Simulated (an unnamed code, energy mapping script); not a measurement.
# Spin model of MnI from collinear orders

How strongly do the moments of MnI couple under PBE+U with a computed U? The plan is to run several orders and fit a Heisenberg model.

Calculated with the unnamed code; PBE with U on Mn d by linear response, ortho-atomic projectors; plane waves, U on orthogonalised atomic orbitals unless named otherwise, collinear spin, no spin–orbit coupling.

## Step 1: Set-up

The structure is cubic, space group F-43m (No. 216). Conventional cell: a = 7.362 Å, b = 7.362 Å, c = 7.362 Å, α = 90.00°, β = 90.00°, γ = 90.00°. Nearest to Mn lie 4 I at 3.19 Å. Nearest to I lie 4 Mn at 3.19 Å. invented: CuI (F-43m) with Mn for Cu. Farther neighbours and most contacts between anions are not listed.

This cell was built for the study (invented: CuI (F-43m) with Mn for Cu), not taken from an experiment; the compound need not form in this structure.

The cell was relaxed beforehand in the unnamed code under PBE with U = 4 eV on Mn d, ortho-atomic projectors, from parallel moments.

With a computed U no number in the result is fitted to experiment, though U carries the errors of its own one-shot run.

## Step 2: U by linear response

A small shift of the shell's potential moves charge, once with all else frozen (χ₀) and once with the crystal screening it (χ); U is the difference of their inverses, taken as matrices. The response is summed over a mesh of wavevectors, so that a shifted site feels less of its own images.

Input file input.yaml:

```yaml
crystal:
  lattice:
    - [0.0, -3.681062287, -3.681062287]
    - [0.0, 3.681062287, -3.681062287]
    - [7.362124574, 0.0, 0.0]
  atoms:
    - { symbol: Mn, position: [0.0, 0.5, 0.75], spin: 4.5 }
    - { symbol: Mn, position: [0.5, 0.0, 0.25], spin: -4.5 }
    - { symbol: I, position: [0.5, 0.5, 0.5] }
    - { symbol: I, position: [0.0, 0.0, 0.0] }
magnetization:
  spin_polarized: true
kpoints:
  mp_grid: { grid: [4, 4, 4] }
hamiltonian:
  xc: pbe
  hubbard:
    sites: [{ species: Mn, l: d, u_eff: linear-response }]
    projectors: ortho-atomic
    lr: { qmesh: [2, 2, 1], qmesh_shift: [0.5, 0.5, 0.5] }
scf:
  occupations: { method: fermi_dirac, width: 0.05 }
output:
  eigenvalues: true
```

The run is started by

```
$ dft run input.yaml --threads 4 --pin off --max-ram 8192MiB --backend cpu --events-out ev --progress --plain --runs-dir out
```

Numbers of over 12 decimals in the logs are rounded to 6 here.

Output:

```text
Engine: dft, aarch64-unknown-linux-gnu
Pseudopotentials: kind: paw
Pseudopotential: Mn, paw, valence charge 15, recommended cutoff 420 eV (normal), Mn.paw
Pseudopotential: I, paw, valence charge 17, recommended cutoff 420 eV (normal), I.paw
Functional definition: PBE
  parameter kappa = 0.804
  parameter beta = 0.066725
  exchange = pbe_x(kappa = kappa, mu = beta*pi^2/3)
  correlation = pbe_c(beta = beta)
davidson cushion auto → off  (block headroom 12 ≥ Hubbard manifold empty extent 5; pin scf.eigensolver.cushion to override)
LR-U cycle 1: input U_eff = [0.000, 0.000] eV
Crystal: 4 atoms, lattice volume = 199.517 Å³
Basis set: ecut = 420 eV, 3881 PW (Γ)
Bands: 44, of which v1, the nominal top of the filled ones, is band 32 counted from 1 (31 counted from 0)
Symmetry: 8 space group operations
Space group: P-4m2 (ITA 115), of the structure as read, at distance tolerance 5.8e-5 Å
Magnetic group: BNS 115.290 (UNI 950), of the structure as read, at distance tolerance 5.8e-5 Å
k-points: 18 of 64 (time reversal used)
Non-local potential: Mn, projectors of the file, l = 0: 3, l = 1: 2, l = 2: 3, l = 3: 1
Non-local potential: I, projectors of the file, l = 0: 2, l = 1: 2, l = 2: 2, l = 3: 2
PAW form: soft (Blöchl's): semilocal exchange-correlation on the pseudo side does not see the compensation charge
PAW one-centre angular grid: Mn, 590 points (default); XC on 64 Gauss nodes
PAW one-centre angular grid: I, 590 points (default); XC on 64 Gauss nodes
Initial density: superposition of atomic densities (chi_scale 0.1, normalization cell, long waves kept (reshape's long-wave potential 0.00 eV rms))
Starting moments: Σ|m| = 9 μB on 2 of 4 sites
Starting magnetic order: antiferromagnet; a translation exchanges its spin sublattices: spin-degenerate at every k-point
Initial wavefunctions: pseudopotential atomic-orbital guess
Functional: x = pbe(κ = 0.804, μ = 0.219515), c = pbe(β = 0.066725)
SCF iter   1: F=—  HF=-22849.468472 eV  |F-HF|=—  |Δ(HF+E_count)|=         —  Δρ=2.53e-1 (↑2.53e-1 ↓2.53e-1)  dr2=4.58e2  dr2_m=3.92e1  M=0.000 μB ∫|m|=0.935 μB  β_m=0.30  ethr=1.00e-1  ⟨swp⟩=6.9  Hψ=2296  notcnv=0
preconditioner: auto → Resta (q_TF=auto, 2.257 Å⁻¹)  ε∞=3.9  [insulator: Δε(μ)=0.199 eV  Ē_g=8.146 eV  σ=0.050 eV  W_gap=0.74  n_scr=36 (ndim 8)  ℏωp=13.9 eV  f_vac=0.257  D(μ)=1.96/eV (n_scr^D=6)  ε∞_Penn≈3.9]
spin=Collinear: Resta preconditioning applied to the charge; magnetization (m = ρ↑ − ρ↓) channel mixes plain (no charge-response kernel on spin).
SCF iter   2: F=—  HF=-22849.380411 eV  |F-HF|=—  |Δ(HF+E_count)|=   8.81e-2  Δρ=2.08e-1 (↑2.08e-1 ↓2.08e-1)  dr2=3.04e2  dr2_m=1.30e1  M=0.000 μB ∫|m|=3.790 μB  β_m=0.30  ethr=1.00e-1  ⟨swp⟩=5.3  Hψ=2500  notcnv=0
preconditioner: auto → none  [metal: Δε(μ)=0.020 eV  Ē_g=5.756 eV  σ=0.050 eV  W_gap=0.10  n_scr=36 (ndim 8)  ℏωp=12.9 eV  f_vac=0.255  D(μ)=7.35/eV (n_scr^D=58)]
iter 3 solved again at ethr=6.85e-3 eV; its pass at ethr=1.00e-1 eV (dr2=4.38e0 eV) is discarded
SCF iter   3: F=—  HF=-22819.460081 eV  |F-HF|=—  |Δ(HF+E_count)|=    2.99e1  Δρ=6.34e-2 (↑6.34e-2 ↓6.34e-2)  dr2=4.38e0  dr2_m=6.32e0  M=0.000 μB ∫|m|=9.593 μB  β_m=1.00  ethr=6.85e-3  ⟨swp⟩=2.9  Hψ=3751  notcnv=0
SCF iter   4: F=—  HF=-22818.979674 eV  |F-HF|=—  |Δ(HF+E_count)|=   4.80e-1  Δρ=2.44e-2 (↑2.44e-2 ↓2.44e-2)  dr2=4.10e0  dr2_m=2.03e-1  M=0.000 μB ∫|m|=10.750 μB  β_m=1.00  ethr=6.84e-3  ⟨swp⟩=3.1  Hψ=1782  notcnv=0
SCF iter   5: F=—  HF=-22819.391760 eV  |F-HF|=—  |Δ(HF+E_count)|=   4.12e-1  Δρ=1.68e-2 (↑1.68e-2 ↓1.68e-2)  dr2=1.37e0  dr2_m=1.70e-1  M=0.000 μB ∫|m|=9.406 μB  β_m=0.30  ethr=6.40e-3  ⟨swp⟩=4.2  Hψ=2157  notcnv=0
Mixer restart at iter 5: flushing history
spin-set hold released at iteration 5 (site moments contracting): the magnetisation degrees of freedom join the quasi-Newton model from the next iteration; the mixer history was flushed
SCF iter   6: F=—  HF=-22820.213981 eV  |F-HF|=—  |Δ(HF+E_count)|=   8.22e-1  Δρ=1.66e-2 (↑1.66e-2 ↓1.66e-2)  dr2=2.05e0  dr2_m=9.14e-2  M=0.000 μB ∫|m|=10.948 μB  β_m=0.26  ethr=2.14e-3  ⟨swp⟩=4.9  Hψ=2187  notcnv=0
SCF iter   7: F=—  HF=-22820.090727 eV  |F-HF|=—  |Δ(HF+E_count)|=   1.23e-1  Δρ=4.03e-3 (↑4.03e-3 ↓4.03e-3)  dr2=4.95e-2  dr2_m=1.20e-2  M=0.000 μB ∫|m|=10.069 μB  β_m=0.10  ethr=2.14e-3  ⟨swp⟩=4.1  Hψ=1906  notcnv=0
SCF iter   8: F=—  HF=-22820.315455 eV  |F-HF|=—  |Δ(HF+E_count)|=   2.25e-1  Δρ=2.98e-3 (↑2.98e-3 ↓2.98e-3)  dr2=2.06e-2  dr2_m=8.46e-3  M=0.000 μB ∫|m|=10.145 μB  β_m=0.34  ethr=7.73e-5  ⟨swp⟩=4.3  Hψ=1907  notcnv=0
[...]
SCF 1 converged in 20 iterations: F = -22820.628713 eV  dr2 = 3.34e-12
[...]
LR-U reference ψ shed before the perturbed-orbit SCFs — 0.09 GiB of wavefunction and exchange-operator storage released
NSCF: frozen V_eff on 18 k-points
NSCF: frozen V_eff on 60 k-points
DFPT response loops at q = (0.25, 0.25, -0.5) (fractional): preconditioner auto → none (partly filled bands, converged f_vac=0.283); β = 0.30; Broyden in place of MSR1
LR-U cycle 1: largest |computed − input| of the U and V asked for = 2.7183 eV
LR-U result after 1 cycle(s), on the 2×2×1 q mesh at shift [0.5, 0.5, 0.5]:
  orbit [0]: n₀ = 5.4004, χ₀ = -2.1809 eV⁻¹, χ = -0.3148 eV⁻¹, U = 2.718 eV, projected Ū = 2.718 eV over the magnetic orbit of site 0 (written back: yes)
  orbit [1]: n₀ = 5.4004, χ₀ = -2.1809 eV⁻¹, χ = -0.3148 eV⁻¹, U = 2.718 eV, projected Ū = 2.718 eV over the magnetic orbit of site 0 (written back: yes)
  q = [0.2500, 0.2500, -0.5000], weight 1.0000: sites [0] shifted on 30 pairs of k-points with 44 bands, 8 passes, the loops' stops and last bands leave some 3.6e-4 eV⁻¹ in χ
[...]
spin=Collinear: Resta preconditioning applied to the charge; magnetization (m = ρ↑ − ρ↓) channel mixes plain (no charge-response kernel on spin).
[...]
spin-set hold released at iteration 5 (site moments contracting): the magnetisation degrees of freedom join the quasi-Newton model from the next iteration; the mixer history was flushed
[...]
SCF 2 converged in 12 iterations: F = -22819.975758 eV  dr2 = 2.85e-8
[...]
SCF converged after 12 iterations
Magnetization: 0.0000 μB (32.0000 up, 32.0000 down)
Absolute magnetization: 11.2551 μB (∫|ρ↑−ρ↓|, with the PAW one-centre terms)
Spin contamination: 5.7364 ħ² per cell (⟨S²⟩ above its minimum at these occupations)
Per-site moments (μB) at R_I (Å): [(5.105059, 1.315006), (-5.105059, 1.315006), (-1.3083143352039467e-15, 1.315006), (1.3149017236696332e-15, 1.315006)]
Free energy (F): -22819.975758 eV
Harris-Foulkes:  -22819.975758 eV  (|F-HF|=6.98e-9)
Internal energy: -22819.971278 eV  (E = F + TS)
E sigma→0 (E₀):  -22819.973518 eV
Entropy (-TS):   -0.004479 eV (-1.120 meV/atom)
Fermi energy:    4.692961 eV
--- Per-component energies (eV) ---
  E_band       = -1743.381604
  E_kinetic    = 960.399327
  E_local      = -10923.827463  (includes V_loc(G=0)·N_el)
  E_nonlocal   = 323.792874
  E_hartree    = 4943.758558
  E_xc         = -471.764613
  E_vxc        = -532.159425  (∫ρ·V_xc dr)
  E_hubbard    = 0.377338  (on-site DFT+U / exact-exchange correction)
  E_vhub       = -13.202496  (the Hubbard potential's part of the band-sum identity)
  E_paw        = -12243.432845  (= ΣΔE_a)
  E_vpaw       = -1445.913006  (= ΣTr[D̂ρ^β])
  E_aug_tail   = 0.000005  (compensation charges beyond the density's cutoff)
  E_ewald      = -5409.274459
  E_smearing   = -0.004479  (= −TS)
  E_closure    = -0.000000  (closes the sum)
  Σ components = -22819.975758   (vs F -22819.975758, Δ=0.00e0)
--- Band table (eV; the first three rows and the last of 36) ---
  k-point 0 ↑: bands = [... 28 lower, 0.9752, 0.9966, 0.9966, 2.6709, 4.8716, 5.0938, 5.1007, 5.3884, ... 8 higher]
  k-point 1 ↑: bands = [... 28 lower, 0.6473, 0.9373, 0.9373, 3.1166, 4.8467, 5.0940, 5.2093, 5.3603, ... 8 higher]
  k-point 2 ↑: bands = [... 28 lower, 0.5352, 0.8609, 0.8609, 3.6053, 4.7415, 5.0942, 5.2574, 5.3124, ... 8 higher]
  k-point 17 ↓: bands = [... 28 lower, 0.3165, 0.3789, 0.3789, 4.7017, 5.0426, 5.0426, 5.1183, 5.1732, ... 8 higher]
Occupation matrices written to <dir>
```

Elapsed: 61 s, on 4 threads of Arm Neoverse V1, shared host; peak memory 1.4 GiB.

Bare and screened response, and U:

```
site  electrons  χ₀ (1/eV)  χ (1/eV)  U (eV)
 Mn1      5.400     -2.181   -0.3148    2.72
 Mn2      5.400     -2.181   -0.3148    2.72
```

For Mn1 the on-site elements alone give 1/χ₀ − 1/χ = 2.72 eV, the inverses of the full matrices 2.72 eV, and the program reports 2.72 eV. The state, moments and gap printed next belong to the closing SCF at this U.

The mean over each element's sites is typed into the runs below, where the first set of runs used U = 4 eV on Mn d, ortho-atomic projectors.

## Step 3: A run to fix the orbital filling

A corrected shell can settle in several orbital fillings. One parallel run, with an occupation width a fifth wider than the orders use, therefore is to supply the occupation matrices. All orders start from them.

Input file input.yaml:

```yaml
crystal:
  lattice:
    - [0.0, 3.681062287, 3.681062287]
    - [3.681062287, 0.0, 3.681062287]
    - [3.681062287, 3.681062287, 0.0]
  atoms:
    - { symbol: Mn, position: [0.25, 0.25, 0.25], spin: 4.5 }
    - { symbol: I, position: [0.0, 0.0, 0.0] }
magnetization:
  spin_polarized: true
kpoints:
  mp_grid: { grid: [9, 9, 9] }
hamiltonian:
  xc: pbe
  hubbard:
    sites: [{ species: Mn, l: d, u_eff: 2.72 }]
    projectors: ortho-atomic
scf:
  occupations: { method: fermi_dirac, width: 0.06 }
output:
  eigenvalues: true
```

Output:

```text
[...]
Crystal: 2 atoms, lattice volume = 99.758 Å³
Basis set: ecut = 420 eV, 1917 PW (Γ)
Bands: 23, of which v1, the nominal top of the filled ones, is band 16 counted from 1 (15 counted from 0)
Symmetry: 24 space group operations
[...]
k-points: 35 of 729 (time reversal used)
[...]
Starting moments: Σ|m| = 4.5 μB on 1 of 2 sites
[...]
SCF iter   1: F=—  HF=-11418.865662 eV  |F-HF|=—  |Δ(HF+E_count)|=         —  Δρ=3.27e-1 (↑7.26e-2 ↓3.27e-1)  dr2=2.03e2  dr2_m=1.69e1  M=0.342 μB ∫|m|=0.918 μB  β_m=0.30  ethr=3.10e-3  ⟨swp⟩=6.6  Hψ=7690  notcnv=0
[...]
SCF iter  13: F=-11409.909084 eV  HF=-11409.909084 eV  |F-HF|=2.05e-8  |Δ(HF+E_count)|=   2.75e-7  Δρ=7.24e-6 (↑3.25e-6 ↓7.24e-6)  dr2=3.48e-8  dr2_m=2.17e-8  M=5.838 μB ∫|m|=5.841 μB  ethr=3.13e-10  ⟨swp⟩=6.0  Hψ=6947  notcnv=0
SCF 1 converged in 13 iterations: F = -11409.909084 eV  dr2 = 3.48e-8
[...]
SCF converged after 13 iterations
Magnetization: 5.8377 μB (18.9188 up, 13.0812 down)
Absolute magnetization: 5.8403 μB (∫|ρ↑−ρ↓|, with the PAW one-centre terms)
[...]
Per-site moments (μB) at R_I (Å): [(5.159463, 1.315006), (0.166626, 1.315006)]
Free energy (F): -11409.909084 eV
[...]
Internal energy: -11409.898220 eV  (E = F + TS)
E sigma→0 (E₀):  -11409.903652 eV
Entropy (-TS):   -0.010864 eV (-5.432 meV/atom)
Fermi energy:    4.513340 eV
[...]
--- Band table (eV; the first three rows and the last of 70) ---
  k-point 0 ↑: bands = [... 12 lower, -2.3661, -2.1608, -2.1608, 1.1851, 1.1851, 1.1851, 2.0325, 6.7006, ... 3 higher]
  k-point 1 ↑: bands = [... 12 lower, -2.3511, -2.1611, -2.1611, 0.7319, 1.1464, 1.1464, 2.4749, 6.5713, ... 3 higher]
  k-point 2 ↑: bands = [... 12 lower, -2.3011, -2.1604, -2.1604, 0.0790, 1.0516, 1.0516, 3.0426, 6.5057, ... 3 higher]
  k-point 34 ↓: bands = [... 12 lower, 0.4779, 4.8484, 4.9519, 5.1045, 5.1348, 5.2890, 6.2418, 7.3105, ... 3 higher]
Occupation matrices written to <dir>
```

Run time: 8.4 s. Hardware: 4 threads; peak memory 0.55 GiB; 28 s of CPU time.

Read from the output:

```
final state                       : ferromagnetic
electrons in the corrected shells : 5.089 e
largest moment                    : 5.159 μB
```

## Step 4: Order 1: parallel, cell A of 4 atoms

The parallel order is the zero of energy for this cell and mesh.

Input file input.yaml:

```yaml
crystal:
  lattice:
    - [0.0, -3.681062287, -3.681062287]
    - [0.0, 3.681062287, -3.681062287]
    - [7.362124574, 0.0, 0.0]
  atoms:
    - { symbol: Mn, position: [0.0, 0.5, 0.75], spin: 4.5 }
    - { symbol: Mn, position: [0.5, 0.0, 0.25], spin: 4.5 }
    - { symbol: I, position: [0.5, 0.5, 0.5] }
    - { symbol: I, position: [0.0, 0.0, 0.0] }
magnetization:
  spin_polarized: true
kpoints:
  mp_grid: { grid: [7, 7, 5] }
hamiltonian:
  xc: pbe
  hubbard:
    sites:
      - { species: Mn, l: d, u_eff: 2.72 }
      - { site: 0, l: d, u_eff: 2.72, starting_ns: [{ spin: up, occupation_matrix: mn1_major }, { spin: down, occupation_matrix: mn1_minor }] }
      - { site: 1, l: d, u_eff: 2.72, starting_ns: [{ spin: up, occupation_matrix: mn1_major }, { spin: down, occupation_matrix: mn1_minor }] }
    projectors: ortho-atomic
    occupation_matrices:
      mn1_major:
        matrix:
          - [0.999, 0.0, 0.0, 0.0, 0.0]
          - [0.0, 0.999, 0.0, 0.0, 0.0]
          - [0.0, 0.0, 0.999, 0.0, 0.0]
          - [0.0, 0.0, 0.0, 0.999, 0.0]
          - [0.0, 0.0, 0.0, 0.0, 0.999]
      mn1_minor:
        matrix:
          - [0.006, 0.0, 0.0, 0.0, 0.0]
          - [0.0, 0.027, 0.0, 0.0, 0.0]
          - [0.0, 0.0, 0.027, 0.0, 0.0]
          - [0.0, 0.0, 0.0, 0.006, 0.0]
          - [0.0, 0.0, 0.0, 0.0, 0.027]
scf:
  occupations: { method: fermi_dirac, width: 0.05 }
output:
  eigenvalues: true
```

Output:

```text
[...]
Crystal: 4 atoms, lattice volume = 199.517 Å³
Basis set: ecut = 420 eV, 3881 PW (Γ)
Bands: 44, of which v1, the nominal top of the filled ones, is band 32 counted from 1 (31 counted from 0)
Symmetry: 16 space group operations
[...]
k-points: 30 of 245 (time reversal used)
[...]
Starting moments: Σ|m| = 9 μB on 2 of 4 sites
[...]
SCF iter   1: F=—  HF=-22836.982000 eV  |F-HF|=—  |Δ(HF+E_count)|=         —  Δρ=3.25e-1 (↑7.23e-2 ↓3.25e-1)  dr2=3.99e2  dr2_m=3.30e1  M=0.736 μB ∫|m|=1.929 μB  β_m=0.30  ethr=3.10e-3  ⟨swp⟩=8.6  Hψ=10876  notcnv=0  defer=9
[...]
SCF iter  11: F=-22819.813835 eV  HF=-22819.813835 eV  |F-HF|=3.22e-8  |Δ(HF+E_count)|=   8.48e-7  Δρ=3.29e-6 (↑3.29e-6 ↓2.79e-6)  dr2=4.74e-9  dr2_m=1.62e-8  M=11.725 μB ∫|m|=11.731 μB  ethr=1.56e-10  ⟨swp⟩=13.3  Hψ=11646  notcnv=0
SCF 1 converged in 11 iterations: F = -22819.813835 eV  dr2 = 4.74e-9
[...]
SCF converged after 11 iterations
Magnetization: 11.7246 μB (37.8623 up, 26.1377 down)
Absolute magnetization: 11.7298 μB (∫|ρ↑−ρ↓|, with the PAW one-centre terms)
[...]
Per-site moments (μB) at R_I (Å): [(5.169456, 1.315006), (5.169456, 1.315006), (0.171543, 1.315006), (0.171543, 1.315006)]
Free energy (F): -22819.813835 eV
[...]
Internal energy: -22819.799128 eV  (E = F + TS)
E sigma→0 (E₀):  -22819.806481 eV
Entropy (-TS):   -0.014707 eV (-3.677 meV/atom)
Fermi energy:    4.521297 eV
[...]
--- Specified on-site occupations, and those of the state reported ---
  electrons in the specified blocks: 10.1760 specified, 10.1744 found
  site 1 (l=d) ↓: largest change of an orbital's occupation 0.0007; electrons 0.0930 specified, 0.0911 found; spectral distance 0.0011
[...]
site 1 (l=d) ↑: largest change of an orbital's occupation 0.0005; electrons 4.9950 specified, 4.9961 found; spectral distance 0.0007
[...]
--- Band table (eV; the first three rows and the last of 60) ---
  k-point 0 ↑: bands = [... 28 lower, -2.1457, -2.1113, -0.7751, 0.4140, 0.4140, 1.1862, 1.1863, 1.1863, ... 8 higher]
  k-point 1 ↑: bands = [... 28 lower, -2.1479, -2.1384, -0.6479, 0.4821, 0.4821, 0.7601, 1.1045, 1.1045, ... 8 higher]
  k-point 2 ↑: bands = [... 28 lower, -2.1608, -2.1537, -0.3091, 0.1777, 0.6643, 0.6643, 0.9005, 0.9005, ... 8 higher]
  k-point 29 ↓: bands = [... 28 lower, 4.9491, 4.9646, 5.0894, 5.1090, 5.1370, 5.1448, 5.2783, 5.2810, ... 8 higher]
Occupation matrices written to <dir>
```

Run time: 28 s. Hardware: 4 threads; peak memory 0.78 GiB.

Spin moment in the sphere by atom:

```
atom  spin moment in the sphere (μB)
 Mn1                            5.17
 Mn2                            5.17
  I3                            0.17
  I4                            0.17
```

The run ends ferromagnetic.

## Step 5: Run 2 (compensated +−; cell A, 4 atoms)

This order reverses 8 of the 12 neighbours at 5.21 Å and 0 of the 6 neighbours at 7.36 Å, counted for an average magnetic atom.

Edit input.yaml of step 4 so:

```diff
@@ -7,3 +7,3 @@
     - { symbol: Mn, position: [0.0, 0.5, 0.75], spin: 4.5 }
-    - { symbol: Mn, position: [0.5, 0.0, 0.25], spin: 4.5 }
+    - { symbol: Mn, position: [0.5, 0.0, 0.25], spin: -4.5 }
     - { symbol: I, position: [0.5, 0.5, 0.5] }
@@ -20,3 +20,3 @@
       - { site: 0, l: d, u_eff: 2.72, starting_ns: [{ spin: up, occupation_matrix: mn1_major }, { spin: down, occupation_matrix: mn1_minor }] }
-      - { site: 1, l: d, u_eff: 2.72, starting_ns: [{ spin: up, occupation_matrix: mn1_major }, { spin: down, occupation_matrix: mn1_minor }] }
+      - { site: 1, l: d, u_eff: 2.72, starting_ns: [{ spin: up, occupation_matrix: mn1_minor }, { spin: down, occupation_matrix: mn1_major }] }
     projectors: ortho-atomic
```

Output:

```text
[...]
Crystal: 4 atoms, lattice volume = 199.517 Å³
Basis set: ecut = 420 eV, 3881 PW (Γ)
Bands: 44, of which v1, the nominal top of the filled ones, is band 32 counted from 1 (31 counted from 0)
Symmetry: 8 space group operations
[...]
k-points: 30 of 245 (time reversal used)
[...]
Starting moments: Σ|m| = 9 μB on 2 of 4 sites
[...]
SCF iter   1: F=—  HF=-22837.070993 eV  |F-HF|=—  |Δ(HF+E_count)|=         —  Δρ=2.31e-1 (↑2.31e-1 ↓2.31e-1)  dr2=3.88e2  dr2_m=3.16e1  M=0.000 μB ∫|m|=1.766 μB  β_m=0.30  ethr=3.10e-3  ⟨swp⟩=6.3  Hψ=5273  notcnv=0  defer=20
[...]
SCF iter  12: F=-22819.975682 eV  HF=-22819.975682 eV  |F-HF|=5.36e-8  |Δ(HF+E_count)|=   4.49e-7  Δρ=5.17e-6 (↑5.17e-6 ↓5.17e-6)  dr2=1.23e-8  dr2_m=4.47e-8  M=0.000 μB ∫|m|=11.275 μB  ethr=1.56e-10  ⟨swp⟩=14.0  Hψ=5862  notcnv=0
SCF 1 converged in 12 iterations: F = -22819.975682 eV  dr2 = 1.23e-8
[...]
SCF converged after 12 iterations
Magnetization: 0.0000 μB (32.0000 up, 32.0000 down)
Absolute magnetization: 11.2678 μB (∫|ρ↑−ρ↓|, with the PAW one-centre terms)
[...]
Per-site moments (μB) at R_I (Å): [(5.108210, 1.315006), (-5.108210, 1.315006), (-4.905724357753003e-16, 1.315006), (3.785068732718981e-16, 1.315006)]
Free energy (F): -22819.975682 eV
[...]
Internal energy: -22819.972889 eV  (E = F + TS)
E sigma→0 (E₀):  -22819.974285 eV
Entropy (-TS):   -0.002793 eV (-0.698 meV/atom)
Fermi energy:    4.674408 eV
[...]
--- Specified on-site occupations, and those of the state reported ---
  electrons in the specified blocks: 10.1760 specified, 10.2677 found
[...]
--- Band table (eV; the first three rows and the last of 60) ---
  k-point 0 ↑: bands = [... 28 lower, 0.9766, 0.9978, 0.9978, 2.6711, 4.8765, 5.0918, 5.1021, 5.3885, ... 8 higher]
  k-point 1 ↑: bands = [... 28 lower, 0.7453, 0.9580, 0.9580, 2.9808, 4.8618, 5.0920, 5.1791, 5.3688, ... 8 higher]
  k-point 2 ↑: bands = [... 28 lower, 0.5218, 0.8787, 0.8787, 3.4999, 4.7816, 5.0922, 5.2753, 5.3210, ... 8 higher]
  k-point 29 ↓: bands = [... 28 lower, 0.2871, 0.4589, 0.4877, 4.5579, 5.0463, 5.0500, 5.1585, 5.1863, ... 8 higher]
Occupation matrices written to <dir>
```

Wall time 17 s (4 threads); peak memory 0.77 GiB.

Spin moment in the sphere by atom:

```
atom  spin moment in the sphere (μB)
 Mn1                            5.11
 Mn2                           -5.11
  I3                            0.00
  I4                            0.00
```

The run ends antiferromagnetic, 83.90 meV a magnetic atom below the parallel order of its cell (energies taken at zero occupation width, not the printed F).

(Continued in part 2 of 3.)

[Logs and program files are shortened in this print: banners, set-up blocks, solver, clock and traceback lines can be left out without a mark of their own.]

[Logs are printed without paths, hosts, clocks, repeated set-up lines and the standing remarks that a program may print on its own settings, such as how far it seeks lower states.]

[Hosts, paths, dates, database ids (printed as entryN), source tags and the programs' standing remarks are cut or masked in the printed files.]

[Where a cell is said to come from a database of computed structures, the database is the Materials Project.]
